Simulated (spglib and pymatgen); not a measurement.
```cif
data_Ce4Ge16Ni36
_chemical_formula_sum 'Ce4 Ni36 Ge16'
_space_group_name_H-M_alt 'I4/mcm'
_space_group_IT_number 140
_space_group_name_Hall '-I 4 2c'
_cell_length_a 7.94341
_cell_length_b 7.94341
_cell_length_c 11.70021
_cell_angle_alpha 90.000
_cell_angle_beta 90.000
_cell_angle_gamma 90.000
loop_
_atom_site_label
_atom_site_type_symbol
_atom_site_symmetry_multiplicity
_atom_site_Wyckoff_symbol
_atom_site_fract_x
_atom_site_fract_y
_atom_site_fract_z
_atom_site_occupancy
Ce1 Ce 4 a 0.00000 0.00000 0.25000 1
Ni1 Ni 16 l 0.12280 0.37720 0.18131 1
Ni2 Ni 16 k 0.06618 0.20359 0.00000 1
Ni3 Ni 4 d 0.00000 0.50000 0.00000 1
Ge1 Ge 16 l 0.32429 0.17571 0.12219 1
```

Problem. Decompose the zone-centre vibrations into irreducible representations and say which are IR or Raman active.

Solution. Point group 4/mmm, 28 atoms in the primitive cell, 84 modes. Γ = 6A1g + 5A2g + 4B1g + 6B2g + 9Eg + 3A1u + 7A2u + 6B1u + 3B2u + 13Eu. Acoustic: A2u + Eu. IR active: 6A2u + 12Eu. Raman active: 6A1g + 4B1g + 6B2g + 9Eg. Silent: 5A2g + 3A1u + 6B1u + 3B2u. (Labels as in phonopy's character tables, standard setting.)

Problem. Can this crystal be polar, piezoelectric or chiral, and how many independent tensor components has it?

Solution. 
| Property | Result |
|---|---|
| Point group | 4/mmm |
| Centre of inversion | yes |
| Chiral (Sohncke) group | no |
| Spontaneous polarisation | forbidden |
| Dielectric tensor | 2 independent; non-zero ε11, ε22, ε33 |
| Piezoelectric tensor | all zero |
| Elastic tensor | 6 independent; non-zero C11, C12, C13, C22, C23, C33, C44, C55, C66 |

(Cartesian frame: a along x, b in the xy plane; Voigt indices.)

Structure: Materials Project mp-1193206, relaxed with DFT. Analysis: spglib and pymatgen, 0.01 Å.
